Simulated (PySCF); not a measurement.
Gas-phase reaction: 2 SiHF + 4 H + SiF4 ⇌ 3 SiH2F2

Computed with PySCF and rigid-rotor harmonic-oscillator thermochemistry at 1 bar. † marks an energy on the PBE0/def2-TZVP geometry and frequencies. MP2 freezes the core. Open shells (unrestricted): H (multiplicity 2); the rest are closed-shell singlets. SiHF: computed as isolated molecules; such fragments, hydroxides, amides, oligomers or adducts are transient or little studied in the gas. MP2 isn't extrapolated to the basis-set limit.

ωB97M-V/def2-TZVP† gives ΔH°(298 K) = -1254 kJ.

**Question.** What do HF/def2-TZVP†, r2SCAN/def2-TZVP†, MP2/def2-SVP† give?

**Answer.** HF/def2-TZVP†: -1088 kJ; r2SCAN/def2-TZVP†: -1287 kJ; MP2/def2-SVP†: -1206 kJ. For scale, ΔH°(298 K) is -1254 kJ at this level, -1286 kJ at ωB97X-V/def2-TZVP†, and runs from -1582 to -1066 kJ over the 20 levels computed.
